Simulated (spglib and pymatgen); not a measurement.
```cif
data_B8Li24N16
_chemical_formula_sum 'Li24 B8 N16'
_space_group_name_H-M_alt 'I41/amd :1'
_space_group_IT_number 141
_space_group_name_Hall 'I 4bw 2bw -1bw'
_cell_length_a 6.63231
_cell_length_b 6.63231
_cell_length_c 10.36941
_cell_angle_alpha 90.000
_cell_angle_beta 90.000
_cell_angle_gamma 90.000
loop_
_atom_site_label
_atom_site_type_symbol
_atom_site_symmetry_multiplicity
_atom_site_Wyckoff_symbol
_atom_site_fract_x
_atom_site_fract_y
_atom_site_fract_z
_atom_site_occupancy
Li1 Li 8 e 0.00000 0.00000 0.37383 1
Li2 Li 16 g 0.22419 0.22419 0.00000 1
B1 B 8 e 0.00000 0.00000 0.14702 1
N1 N 16 h 0.20304 0.00000 0.15163 1
```

**Question.** Describe the stacking of atomic layers parallel to (001) and the surface mesh of an ideal cut.

**Answer.** Surface mesh 6.632 Å × 6.632 Å, angle 90.0°, area 43.99 Å². The stacking repeats (up to a lateral shift) every 5.185 Å. Layers (atoms within 0.1 Å grouped), per mesh:

```tsv
layer	height (Å)	atoms	gap to next (Å)
1	0.02	N2 B	0.26
2	0.28	Li2	0.26
3	0.54	B N2	1.04
4	1.57	Li4	1.04
5	2.61	N2 B	0.26
6	2.87	Li2	0.26
7	3.13	B N2	1.04
8	4.16	Li4	1.04
```

Coordinates from mp-5914 of the Materials Project (computed, not measured). By spglib and pymatgen, symprec 0.01 Å.
